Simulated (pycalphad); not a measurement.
All values are pycalphad results on the COST 507 light-alloy database (1999) (1 atm), not direct measurements. The data set is of 1999 and partly superseded. Amounts are mole fractions of atoms.

Alloy Ti-22.9Mn (at.%). At 1630 K the liquid holds 23.5 and the bcc solid 13.2 at.% Mn; the final invariant liquid holds 38 at.%.

Use the Scheil equation x_L = x₀ f_L^(k−1) with a constant partition coefficient to estimate the liquid left at the invariant point, and compare with a stepwise Scheil-Gulliver run on the full database.

k = 0.56, so f_L = (38/22.9)^(1/(k − 1)) ≈ 0.32. The stepwise run (steps of 4 K), in which k changes along the path, leaves 0.22 at 1456 K.
